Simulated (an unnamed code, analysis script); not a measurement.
# NaNiO2: E(q) by the generalised Bloch theorem

Spirals are solved in the crystal's own cell at each q. What do they say of the order in NaNiO2?

Method: PBE, PAW set soft_2, in the unnamed code.

## Step 1: The starting structure

The structure is monoclinic, space group C2/m (No. 12). The conventional cell has a = 5.330 Å, b = 2.860 Å, c = 5.590 Å, α = 90.00°, β = 110.50°, γ = 90.00°. Nearest to Na lie 6 O at 2.29 to 2.34 Å. Nearest to Ni lie 6 O at 1.95 to 2.17 Å. Nearest to O lie 3 Ni at 1.95 to 2.17 Å and 3 Na at 2.29 to 2.34 Å. Farther neighbours and most contacts between anions are not listed.

## Step 2: Two spin channels first

A collinear run comes first: it shows whether moments survive, and how large they are.

Input file input.yaml:

```yaml
crystal:
  lattice:
    - [2.665, -1.43, 0.0]
    - [2.665, 1.43, 0.0]
    - [-1.9576592612, 0.0, 5.2359975379]
  atoms:
    - { symbol: Na, position: [0.5, 0.5, 0.5] }
    - { symbol: Ni, position: [0.0, 0.0, 0.0], spin: 2.0 }
    - { symbol: O, position: [0.278, 0.278, 0.795] }
    - { symbol: O, position: [0.722, 0.722, 0.205] }
magnetization:
  spin_polarized: true
kpoints:
  mp_grid: { grid: [8, 8, 4] }
hamiltonian:
  xc: pbe
scf:
  occupations: { method: fermi_dirac, width: 0.05 }
  max_iter: 120
  convergence: { dr2_threshold: 1.0e-08 }
output:
  write_density: true
  write_potential: true
  elf: true
  volumetric_format: npy
```

Launch:

```sh
$ dft run input.yaml --threads 1 --pin off --max-ram 2560MiB --backend cpu --events-out ev --progress --plain --runs-dir out
```

Numbers of over 12 decimals in the logs are rounded to 6 here.

The program printed:

```text
Engine: dft, aarch64-unknown-linux-gnu
Pseudopotentials: kind: paw
Pseudopotential: Na, paw, valence charge 9, recommended cutoff 420 eV (normal), Na.paw
Pseudopotential: Ni, paw, valence charge 18, recommended cutoff 420 eV (normal), Ni.paw
Pseudopotential: O, paw, valence charge 6, recommended cutoff 420 eV (normal), O.paw
Functional definition: PBE
  parameter kappa = 0.804
  parameter beta = 0.066725
  exchange = pbe_x(kappa = kappa, mu = beta*pi^2/3)
  correlation = pbe_c(beta = beta)
Crystal: 4 atoms, lattice volume = 39.908 Å³
Basis set: ecut = 420 eV, 775 PW (Γ)
Bands: 25, of which v1, the nominal top of the filled ones, is band 20 counted from 1 (19 counted from 0)
Symmetry: 4 space group operations
Space group: C2/m (ITA 12), of the structure as read, at distance tolerance 3.4e-5 Å
Magnetic group: BNS 12.58 (UNI 65), of the structure as read, at distance tolerance 3.4e-5 Å
k-points: 78 of 256
Non-local potential: Na, projectors of the file, l = 0: 3, l = 1: 2, l = 2: 1
Non-local potential: Ni, projectors of the file, l = 0: 3, l = 1: 2, l = 2: 3, l = 3: 1
Non-local potential: O, projectors of the file, l = 0: 2, l = 1: 2, l = 2: 1
PAW form: soft (Blöchl's): semilocal exchange-correlation on the pseudo side does not see the compensation charge
PAW one-centre angular grid: Na, 110 points (default); XC on 64 Gauss nodes
PAW one-centre angular grid: Ni, 590 points (default); XC on 64 Gauss nodes
PAW one-centre angular grid: O, 110 points (default); XC on 64 Gauss nodes
Initial density: superposition of atomic densities (chi_scale 0.1, normalization cell, long waves kept (reshape's long-wave potential 0.10 eV rms))
Starting moments: Σ|m| = 2 μB on 1 of 4 sites
Initial wavefunctions: pseudopotential atomic-orbital guess
Functional: x = pbe(κ = 0.804, μ = 0.219515), c = pbe(β = 0.066725)
SCF iter   1: F=—  HF=-8460.700779 eV  |F-HF|=—  |Δ(HF+E_count)|=         —  Δρ=1.64e-1 (↑6.16e-2 ↓1.64e-1)  dr2=7.14e0  dr2_m=2.92e0  M=0.940 μB ∫|m|=0.948 μB  β_m=0.30  ethr=3.10e-3  ⟨swp⟩=5.3  Hψ=15053  notcnv=0
Mixer restart at iter 1: flushing history
preconditioner: auto → Kerker (q_TF=auto, 2.718 Å⁻¹)  [metal: Δε(μ)=0.012 eV  Ē_g=16.874 eV  σ=0.050 eV  W_gap=0.06  n_scr=16 (ndim 8)  ℏωp=31.7 eV  f_vac=0.000  D(μ)=1.41/eV (n_scr^D=8)]
spin=Collinear: Kerker preconditioning applied to the charge; magnetization (m = ρ↑ − ρ↓) channel mixes plain (no charge-response kernel on spin).
SCF iter   2: F=—  HF=-8460.623821 eV  |F-HF|=—  |Δ(HF+E_count)|=   7.70e-2  Δρ=7.70e-2 (↑6.02e-2 ↓7.70e-2)  dr2=1.25e0  dr2_m=1.21e0  M=0.999 μB ∫|m|=1.017 μB  β_m=0.42  ethr=3.10e-3  ⟨swp⟩=2.9  Hψ=9071  notcnv=0  defer=2
SCF iter   3: F=—  HF=-8460.512013 eV  |F-HF|=—  |Δ(HF+E_count)|=   1.12e-1  Δρ=4.73e-2 (↑2.12e-2 ↓4.73e-2)  dr2=6.86e-1  dr2_m=2.85e-1  M=1.000 μB ∫|m|=1.021 μB  β_m=0.49  ethr=3.10e-3  ⟨swp⟩=2.2  Hψ=6650  notcnv=0  defer=2
SCF iter   4: F=—  HF=-8460.497521 eV  |F-HF|=—  |Δ(HF+E_count)|=   1.45e-2  Δρ=7.84e-3 (↑7.84e-3 ↓5.83e-3)  dr2=1.03e-1  dr2_m=1.36e-3  M=1.000 μB ∫|m|=1.030 μB  β_m=0.67  ethr=1.76e-3  ⟨swp⟩=3.0  Hψ=6945  notcnv=0  defer=2
SCF iter   5: F=—  HF=-8460.482528 eV  |F-HF|=—  |Δ(HF+E_count)|=         —  Δρ=3.55e-3 (↑2.65e-3 ↓3.55e-3)  dr2=2.90e-2  dr2_m=6.64e-4  M=1.000 μB ∫|m|=1.031 μB  β_m=0.67  ethr=2.64e-4  ⟨swp⟩=2.1  Hψ=5959  notcnv=0  defer=2
Mixer restart at iter 5: flushing history
SCF iter   6: F=—  HF=-8460.479437 eV  |F-HF|=—  |Δ(HF+E_count)|=   3.09e-3  Δρ=1.88e-3 (↑1.83e-3 ↓1.88e-3)  dr2=1.34e-2  dr2_m=7.44e-5  M=1.000 μB ∫|m|=1.032 μB  β_m=0.84  ethr=7.43e-5  ⟨swp⟩=2.0  Hψ=4700  notcnv=0  defer=2
SCF iter   7: F=—  HF=-8460.479266 eV  |F-HF|=—  |Δ(HF+E_count)|=   1.71e-4  Δρ=2.49e-3 (↑2.49e-3 ↓2.25e-3)  dr2=9.42e-3  dr2_m=1.08e-5  M=1.000 μB ∫|m|=1.032 μB  β_m=0.70  ethr=3.44e-5  ⟨swp⟩=2.1  Hψ=7644  notcnv=0  defer=2
SCF iter   8: F=—  HF=-8460.476712 eV  |F-HF|=—  |Δ(HF+E_count)|=   2.55e-3  Δρ=1.79e-3 (↑9.42e-4 ↓1.79e-3)  dr2=2.10e-3  dr2_m=8.73e-5  M=1.000 μB ∫|m|=1.032 μB  β_m=0.74  ethr=2.42e-5  ⟨swp⟩=2.2  Hψ=6280  notcnv=0  defer=2
SCF iter   9: F=—  HF=-8460.476360 eV  |F-HF|=—  |Δ(HF+E_count)|=   3.52e-4  Δρ=1.91e-4 (↑1.91e-4 ↓1.58e-4)  dr2=1.12e-4  dr2_m=2.19e-6  M=1.000 μB ∫|m|=1.032 μB  β_m=0.77  ethr=5.39e-6  ⟨swp⟩=2.0  Hψ=6073  notcnv=0  defer=1
SCF iter  10: F=—  HF=-8460.476371 eV  |F-HF|=—  |Δ(HF+E_count)|=   1.10e-5  Δρ=2.50e-4 (↑1.95e-4 ↓2.50e-4)  dr2=8.07e-5  dr2_m=9.61e-7  M=1.000 μB ∫|m|=1.032 μB  β_m=0.88  ethr=2.88e-7  ⟨swp⟩=2.0  Hψ=5315  notcnv=0  defer=1
SCF iter  11: F=—  HF=-8460.476380 eV  |F-HF|=—  |Δ(HF+E_count)|=   8.90e-6  Δρ=4.34e-5 (↑4.02e-5 ↓4.34e-5)  dr2=3.65e-6  dr2_m=4.91e-8  M=1.000 μB ∫|m|=1.032 μB  β_m=0.94  ethr=2.07e-7  ⟨swp⟩=2.0  Hψ=5095  notcnv=0  defer=1
SCF iter  12: F=—  HF=-8460.476383 eV  |F-HF|=—  |Δ(HF+E_count)|=   3.10e-6  Δρ=2.72e-5 (↑2.18e-5 ↓2.72e-5)  dr2=7.39e-7  dr2_m=1.07e-8  M=1.000 μB ∫|m|=1.032 μB  β_m=0.97  ethr=9.36e-9  ⟨swp⟩=2.0  Hψ=5697  notcnv=0  defer=1
SCF iter  13: F=—  HF=-8460.476384 eV  |F-HF|=—  |Δ(HF+E_count)|=   4.09e-7  Δρ=9.15e-6 (↑7.48e-6 ↓9.15e-6)  dr2=7.28e-8  dr2_m=1.52e-9  M=1.000 μB ∫|m|=1.032 μB  β_m=0.91  ethr=1.89e-9  ⟨swp⟩=2.0  Hψ=6316  notcnv=0  defer=1
SCF iter  14: F=—  HF=-8460.476384 eV  |F-HF|=—  |Δ(HF+E_count)|=   1.57e-8  Δρ=2.34e-6 (↑1.77e-6 ↓2.34e-6)  dr2=5.89e-9  dr2_m=2.58e-10  M=1.000 μB ∫|m|=1.032 μB  β_m=0.95  ethr=1.87e-10  ⟨swp⟩=2.0  Hψ=6305  notcnv=0  defer=1
SCF iter  15: F=-8460.476384 eV  HF=-8460.476384 eV  |F-HF|=2.40e-10  |Δ(HF+E_count)|=   1.87e-9  Δρ=9.41e-7 (↑5.98e-7 ↓9.41e-7)  dr2=6.17e-10  dr2_m=3.50e-11  M=1.000 μB ∫|m|=1.032 μB  ethr=1.51e-11  ⟨swp⟩=1.1  Hψ=9933  notcnv=0
SCF 1 converged in 15 iterations: F = -8460.476384 eV  dr2 = 6.17e-10
  greatest PAW one-centre occupation: 1.001 electrons in one spin orbital (limit 2), on the Ni atom at site 1 (counted from 0), in its partial waves of l = 1
SCF converged after 15 iterations
Magnetization: 0.9999 μB (20.0000 up, 19.0000 down)
Absolute magnetization: 1.0319 μB (∫|ρ↑−ρ↓|, with the PAW one-centre terms)
Spin contamination: 0.0104 ħ² per cell (⟨S²⟩ above its minimum at these occupations)
Per-site moments (μB) at R_I (Å): [(0.00405946, 0.945011), (0.734870, 0.805007), (0.106872, 0.805007), (0.106872, 0.805007)]
Free energy (F): -8460.476384 eV
Harris-Foulkes:  -8460.476384 eV  (|F-HF|=2.40e-10)
Internal energy: -8460.470693 eV  (E = F + TS)
E sigma→0 (E₀):  -8460.473538 eV
Entropy (-TS):   -0.005691 eV (-1.423 meV/atom)
Fermi energy:    9.655531 eV
--- Per-component energies (eV) ---
  E_band       = -587.468521
  E_kinetic    = 746.857436
  E_local      = -6198.670813  (includes V_loc(G=0)·N_el)
  E_nonlocal   = 845.839700
  E_hartree    = 2496.371605
  E_xc         = -270.587108
  E_vxc        = -346.738378  (∫ρ·V_xc dr)
  E_paw        = -2204.465538  (= ΣΔE_a)
  E_vpaw       = -627.506143  (= ΣTr[D̂ρ^β])
  E_aug_tail   = 0.005135  (compensation charges beyond the density's cutoff)
  E_ewald      = -3875.821109
  E_smearing   = -0.005691  (= −TS)
  E_closure    = -0.000000  (closes the sum)
  Σ components = -8460.476384   (vs F -8460.476384, Δ=0.00e0)
--- Band table (eV; the first three rows and the last of 156) ---
  k-point 0 ↑: bands = [... 16 lower, 7.6651, 7.7491, 8.0954, 9.7288, 10.4401, 13.3444, 17.1779, 19.2992, ... 1 higher]
  k-point 1 ↑: bands = [... 16 lower, 7.6303, 7.6989, 8.1942, 9.7645, 10.4691, 14.0615, 16.7759, 19.1829, ... 1 higher]
  k-point 2 ↑: bands = [... 16 lower, 7.5961, 7.6574, 8.2261, 9.7970, 10.4974, 15.5142, 15.5572, 19.1262, ... 1 higher]
  k-point 77 ↓: bands = [... 16 lower, 8.0216, 8.3024, 8.6608, 10.5753, 10.9349, 18.3506, 18.8845, 19.7687, ... 1 higher]
```

Elapsed: 11 s, on 1 thread of Arm Neoverse V2, shared host; peak memory 0.4 GiB.

Spin moment in the atom's sphere by atom:

| atom | spin moment in the atom's sphere (μB) |
| --- | --- |
| Na1 | 0.004 |
| Ni2 | 0.735 |
| O3 | 0.107 |
| O4 | 0.107 |

Tables count atoms from 1; parts of the log count from 0.

The run ends ferromagnetic, with a net moment of 1 μB a cell. With one Ni atom carrying the moment, parallel order of its images is forced by the cell, not found. The moments fell far under the 2 μB typed, which may or may not be the compound's spin state.

Spin density in the ac plane of the conventional cell at fractional y = 0.000, with atoms of Na and Ni and O within 0.2 Å of it.

Values in e/Å³, 15 rows by 15 columns, each cell a mean:
```
1.9 0.8 0.1 0.0 0.0 0.0 0.0 0.0 0.0 0.0 0.0 0.0 0.0 0.1 0.9
0.2 0.1 0.0 0.1 0.2 0.0 0.0 0.0 0.0 0.0 0.0 0.0 0.0 0.1 0.1
0.0 0.0 0.0 0.3 0.3 0.1 0.0 0.0 0.0 0.0 0.0 0.0 0.0 0.0 0.0
0.0 0.0 0.0 0.1 0.2 0.1 0.0 0.0 0.0 0.0 0.0 0.0 0.0 0.0 0.0
0.0 0.0 0.0 0.0 0.1 0.0 0.0 0.0 0.0 0.0 0.0 0.0 0.0 0.0 0.0
0.0 0.0 0.0 0.0 0.0 0.0 0.0 0.0 0.0 0.0 0.0 0.0 0.0 0.0 0.0
0.0 0.0 0.0 0.0 0.0 0.0 0.0 0.0 0.0 0.0 0.0 0.0 0.0 0.0 0.0
0.0 0.0 0.0 0.0 0.0 0.0 0.0 0.0 0.0 0.0 0.0 0.0 0.0 0.0 0.0
0.0 0.0 0.0 0.0 0.0 0.0 0.0 0.0 0.0 0.0 0.0 0.0 0.0 0.0 0.0
0.0 0.0 0.0 0.0 0.0 0.0 0.0 0.0 0.0 0.0 0.0 0.0 0.0 0.0 0.0
0.0 0.0 0.0 0.0 0.0 0.0 0.0 0.0 0.0 0.0 0.1 0.1 0.0 0.0 0.0
0.0 0.0 0.0 0.0 0.0 0.0 0.0 0.0 0.0 0.1 0.2 0.2 0.1 0.0 0.0
0.0 0.0 0.0 0.0 0.0 0.0 0.0 0.0 0.0 0.0 0.1 0.3 0.1 0.0 0.1
0.5 0.2 0.0 0.0 0.0 0.0 0.0 0.0 0.0 0.0 0.1 0.1 0.0 0.1 0.7
2.4 0.7 0.0 0.0 0.0 0.0 0.0 0.0 0.0 0.0 0.0 0.0 0.0 0.3 2.1
```
Columns run along a (5.3 Å), rows up along c (5.6 Å), edges of the conventional cell, whose origin can differ from the input's. Atoms in or near the plane, at fractional coordinates: Na at (0.50, 0.50), Ni at (0.00, 0.00), O at (0.28, 0.80), O at (0.72, 0.20).

Valence density in the ac plane of the conventional cell at fractional y = 0.000, with atoms of Na and Ni and O within 0.2 Å of it. It is the smooth field of the valence electrons, not physical close to the nuclei.

Values in e/Å³, 15 rows by 15 columns, each cell a mean:
```
25  5  1  0  1  1  0  0  0  0  0  0  1  5 25
 3  1  1  2  3  3  1  0  0  0  0  0  0  2  5
 0  0  1  4  7  4  1  0  0  0  0  0  0  0  1
 0  0  2  5  6  3  1  0  0  0  0  0  0  0  0
 0  0  1  2  2  1  0  0  0  0  0  0  0  0  0
 0  0  0  0  0  0  0  2  2  1  0  0  0  0  0
 0  0  0  0  0  0  3 11 11  3  0  0  0  0  0
 0  0  0  0  0  1  8 18 12  2  0  0  0  0  0
 0  0  0  0  0  1  4  7  3  0  0  0  0  0  0
 0  0  0  0  0  0  1  1  0  0  1  1  1  0  0
 0  0  0  0  0  0  0  0  0  1  3  4  2  1  0
 0  0  0  0  0  0  0  0  0  2  6  7  3  1  0
 1  1  1  0  0  0  0  0  1  3  5  4  2  0  1
13  7  1  0  0  0  0  0  1  1  2  1  1  1  5
45 14  2  0  0  0  0  0  0  0  0  0  0  3 25
```
Columns run along a (5.3 Å), rows up along c (5.6 Å), edges of the conventional cell, whose origin can differ from the input's. Atoms in or near the plane, at fractional coordinates: Na at (0.50, 0.50), Ni at (0.00, 0.00), O at (0.28, 0.80), O at (0.72, 0.20).

ELF in the ac plane of the conventional cell at fractional y = 0.000, with atoms of Na and Ni and O within 0.2 Å of it. It is the smooth field of the valence electrons, not physical close to the nuclei.

Ten even steps from '0' (0.02) to '9' (0.84), each cell a mean:
```
521366520000246
314888730000134
138857840000112
169879720000001
269998300000000
147872145400000
013411555610000
000004635500100
000003665125641
000001331379973
000000003899984
111000016866972
221000026868841
542100015888412
752111112443125
```
Columns run along a (5.3 Å), rows up along c (5.6 Å), edges of the conventional cell, whose origin can differ from the input's. Atoms in or near the plane, at fractional coordinates: Na at (0.50, 0.50), Ni at (0.00, 0.00), O at (0.28, 0.80), O at (0.72, 0.20).

## Step 3: The same state on a denser mesh

Levels at the Fermi energy are partly filled, so moments and energy differences can hang on the k-mesh, and the state is solved again on a denser one.

input.yaml, the sections that differ from step 2:

```yaml
crystal:
  lattice:
    - [2.665, -1.43, 0.0]
    - [2.665, 1.43, 0.0]
    - [-1.9576592612, 0.0, 5.2359975379]
  atoms:
    - { symbol: Na, position: [0.5, 0.5, 0.5] }
    - { symbol: Ni, position: [0.0, 0.0, 0.0], spin: 0.73 }
    - { symbol: O, position: [0.278, 0.278, 0.795] }
    - { symbol: O, position: [0.722, 0.722, 0.205] }
kpoints:
  mp_grid: { grid: [15, 15, 8] }
basis:
  ecutwfc: 420.0
checkpoint:
  read: start
  write: ck
  compress: false
  write_wavefunctions: false
  write_every: 100000
# magnetization, hamiltonian, scf: as in step 2
# output: removed
```

Launch:

```sh
$ dft run input.yaml --threads 2 --pin off --max-ram 5120MiB --backend cpu --events-out ev --progress --plain --runs-dir out
```

The program printed:

```text
[...]
Absolute magnetization: 1.0319 μB (∫|ρ↑−ρ↓|, with the PAW one-centre terms)
[...]
Per-site moments (μB) at R_I (Å): [(0.0040749, 0.945011), (0.735285, 0.805007), (0.106691, 0.805007), (0.106691, 0.805007)]
Free energy (F): -8460.476207 eV
[...]
Internal energy: -8460.470138 eV  (E = F + TS)
E sigma→0 (E₀):  -8460.473173 eV
Entropy (-TS):   -0.006069 eV (-1.517 meV/atom)
Fermi energy:    9.672346 eV
[...]
[key lines of the parts left out:]
SCF converged after 6 iterations
Magnetization: 1.0000 μB (20.0000 up, 19.0000 down)
```

Elapsed: 16 s, on 2 threads; peak memory 0.82 GiB; 31 s of CPU time.

Spin moment in the atom's sphere by atom:

| atom | spin moment in the atom's sphere (μB) |
| --- | --- |
| Na1 | 0.004 |
| Ni2 | 0.735 |
| O3 | 0.107 |
| O4 | 0.107 |

The run ends ferromagnetic, with a net moment of 1 μB a cell, against 1 μB on the first mesh.

Each spiral starts from these moments, tilted 90° from the rotation axis z (a flat spiral); sizes are free, while the program holds flat spirals in their plane. Spin–orbit coupling is switched off, so the energy does not depend on how the axis lies in the crystal. The folder named start holds the saved collinear state, from which each run begins.

The runs on spinors take the mesh 16×16×8.

## Step 4: q = (0, 0, 0)

The reference is the same input at q = 0, so that basis and exchange-correlation form match those at other q. Every q is chosen so that q/2 is a mesh vector: every spiral then samples the k-points of q = 0, and much mesh noise cancels.

input.yaml, the sections that differ from step 3:

```yaml
crystal:
  lattice:
    - [2.665, -1.43, 0.0]
    - [2.665, 1.43, 0.0]
    - [-1.9576592612, 0.0, 5.2359975379]
  atoms:
    - { symbol: Na, position: [0.5, 0.5, 0.5] }
    - { symbol: Ni, position: [0.0, 0.0, 0.0], spin: 0.74, spin_axis: [1.0, 0.0, 0.0] }
    - { symbol: O, position: [0.278, 0.278, 0.795] }
    - { symbol: O, position: [0.722, 0.722, 0.205] }
kpoints:
  mp_grid: { grid: [16, 16, 8] }
magnetization:
  noncollinear: true
  spin_spiral: { q: [0.0, 0.0, 0.0] }
checkpoint:
  read: start
# hamiltonian, scf, basis: as in step 3
```

Launch:

```sh
$ dft run input.yaml --threads 1 --pin off --max-ram 2560MiB --backend cpu --events-out ev --progress --plain --runs-dir out
```

The program printed:

```text
Warning: checkpoint.read: spin treatment differs: saved collinear, current noncollinear; the saved charge density seeds this run and the saved magnetisation is carried along the axis that this deck's starting moments share; the saved density holds an absolute magnetisation of 1.0e0 μB; saved orbitals and DFT+U occupations are not carried; the saved PAW projector densities are carried along that axis
Warning: checkpoint.read: magnetization.spin_spiral differs: saved none, current q = [0, 0, 0]; the saved state is no spin spiral's: the SCF starts from none of its orbitals and from its density, each atom's moment turned about z as a whole to its place on this deck's spiral. A spiral's own state at q: [0, 0, 0] serves better
[...]
Crystal: 4 atoms, lattice volume = 39.908 Å³
Basis set: ecut = 420 eV, 775 PW (Γ)
Bands: 48, of which v1, the nominal top of the filled ones, is band 39 counted from 1 (38 counted from 0)
Symmetry: 4 space group operations
k-points: 554 of 2048
Spin spiral: q = (0, 0, 0) of the reciprocal vectors; moments are told in the frame that turns with it, a site's in that at the site
[...]
SCF iter   1: F=—  HF=-8460.476183 eV  |F-HF|=—  |Δ(HF+E_count)|=         —  Δρ=1.22e-5  dr2=1.56e-8  dr2_m=1.31e-8  ethr=1.21e-7  |M|=1.00e0 ∫|m|=1.03e0 μB  |m|>n=0.0e0 m-floor=0.0e0 τ_xc=2.7e-16 mc-row=0.0e0  β_m=0.30  ⟨swp⟩=3.0  Hψ=162308  notcnv=0
eigensolver tolerance schedule: the retry pair's looser diagonalisation over-reported the residual by 3034.07 of it (diagonalisation noise at 0.13 of the residual, at the tolerance the schedule requests for it); recorded, not acted on — ethr = c·dr2/N_el stays at c = 1.0e-1
[...]
spin=Noncollinear: Kerker preconditioning applied to the charge; magnetization (m_x, m_y, m_z) channels mix plain (no charge-response kernel on spin).
SCF iter   2: F=—  HF=-8460.476184 eV  |F-HF|=—  |Δ(HF+E_count)|=   4.77e-7  Δρ=8.94e-6  dr2=5.09e-9  dr2_m=7.31e-9  ethr=2.56e-11  |M|=1.00e0 ∫|m|=1.03e0 μB  |m|>n=0.0e0 m-floor=0.0e0 τ_xc=5.5e-10 mc-row=0.0e0  β_m=0.54  ⟨swp⟩=1.4  Hψ=78905  notcnv=0
[...]
SCF iter   4: F=-8460.476184 eV  HF=-8460.476184 eV  |F-HF|=2.76e-10  |Δ(HF+E_count)|=   1.01e-9  Δρ=1.55e-6  dr2=5.29e-10  dr2_m=1.52e-10  ethr=1.30e-11  |M|=1.00e0 ∫|m|=1.03e0 μB  |m|>n=0.0e0 m-floor=0.0e0 τ_xc=1.3e-10 mc-row=0.0e0  ⟨swp⟩=2.0  Hψ=74517  notcnv=0
SCF 1 converged in 4 iterations: F = -8460.476184 eV  dr2 = 5.29e-10
[...]
SCF converged after 4 iterations
Magnetization: |M| = 1.0000 μB,  M = (+1.0000, +0.0000, +0.0000) μB
Absolute magnetization: 1.0319 μB (∫|m|, with the PAW one-centre terms)
  site 0: m = (+0.0041, -0.0000, +0.0000) μB, |m| = 0.0041 μB  (R = 0.95 Å)
  site 1: m = (+0.7353, -0.0000, +0.0000) μB, |m| = 0.7353 μB  (R = 0.81 Å)
  site 2: m = (+0.1067, +0.0000, +0.0000) μB, |m| = 0.1067 μB  (R = 0.81 Å)
  site 3: m = (+0.1067, +0.0000, +0.0000) μB, |m| = 0.1067 μB  (R = 0.81 Å)
Free energy (F): -8460.476184 eV
[...]
Internal energy: -8460.470156 eV  (E = F + TS)
E sigma→0 (E₀):  -8460.473170 eV
Entropy (-TS):   -0.006028 eV (-1.507 meV/atom)
Fermi energy:    9.671712 eV
[...]
```

It took 3.1 min on 1 thread; peak memory 1.6 GiB.

The largest moment is 0.735 μB, against 0.735 μB in the collinear run.

(Continued in part 2 of 2.)

[Logs and program files are shortened in this print: banners, set-up blocks, solver, clock and traceback lines can be left out without a mark of their own.]

[Logs are printed without paths, hosts, clocks, repeated set-up lines and the standing remarks that a program may print on its own settings, such as how far it seeks lower states.]

[Hosts, paths, dates, database ids (printed as entryN), source tags and the programs' standing remarks are cut or masked in the printed files.]
